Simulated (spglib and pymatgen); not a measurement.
Simulated powder pattern, Cu Kα1, λ = 1.54056 Å (kinematic, ideal powder, no thermal factors, no anomalous dispersion; the 14 strongest lines at most, above 1 %, up to 2θ = 90°):

```json
[
 {"2θ (°)": "23.20", "I/Imax (%)": "61"},
 {"2θ (°)": "33.04", "I/Imax (%)": "100"},
 {"2θ (°)": "40.77", "I/Imax (%)": "19"},
 {"2θ (°)": "47.43", "I/Imax (%)": "18"},
 {"2θ (°)": "53.44", "I/Imax (%)": "26"},
 {"2θ (°)": "59.02", "I/Imax (%)": "38"},
 {"2θ (°)": "69.33", "I/Imax (%)": "12"},
 {"2θ (°)": "74.21", "I/Imax (%)": "13"},
 {"2θ (°)": "78.97", "I/Imax (%)": "16"},
 {"2θ (°)": "83.66", "I/Imax (%)": "7.6"},
 {"2θ (°)": "88.31", "I/Imax (%)": "4.2"}
]
```

Question: To which candidate does the pattern belong?
A. MgSe, P6₃mc (No. 186), a = b = 4.2215 Å, c = 6.8167 Å, α = β = 90.00°, γ = 120.00°
B. MgSe, Fm-3m (No. 225), a = b = c = 5.4675 Å, α = β = γ = 90.00°
C. GdMg, Pm-3m (No. 221), a = b = c = 3.8306 Å, α = β = γ = 90.00°
D. GdMg2, Fd-3m, origin choice 1 (No. 227), a = b = c = 8.6069 Å, α = β = γ = 90.00°

Answer: C, GdMg, Pm-3m (No. 221), a = b = c = 3.8306 Å, α = β = γ = 90.00°

Other candidates: GdMg2, DFT-relaxed, Materials Project mp-21049; MgSe, DFT-relaxed, Materials Project mp-10760; MgSe, DFT-relaxed, Materials Project mp-1018040.

Coordinates from mp-2636 of the Materials Project (computed, not measured). (spglib and pymatgen; tolerance 0.01 Å.)
